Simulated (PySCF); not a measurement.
Level of theory: PBE-D3(BJ)/def2-SVP // B3LYP-D3(BJ)/def2-SVP run with PySCF 2.14.0. All species are isolated molecules in the gas phase. One relaxed conformer stands for a flexible species; it need not be the lowest. 

Reference species (SMILES): `Fc1ccc(F)cc1` (neutral, multiplicity 1).

The adiabatic ionisation energy (no zero-point term) is 8.71 eV and the S1 oscillator strength is 0.044.

Changed species: `c1(O)ccc(O)cc1` (H–O–C–C torsion 0°, C–C–O–H torsion -180°) (X = hydroxy; the reference has X = fluoro).

Question: Predict the effect on the adiabatic ionisation energy (no zero-point term) and S1 oscillator strength.

Answer: the adiabatic ionisation energy (no zero-point term) drops by 1.34 eV, to 7.37 eV; the S1 oscillator strength increases by 0.026, to 0.070.
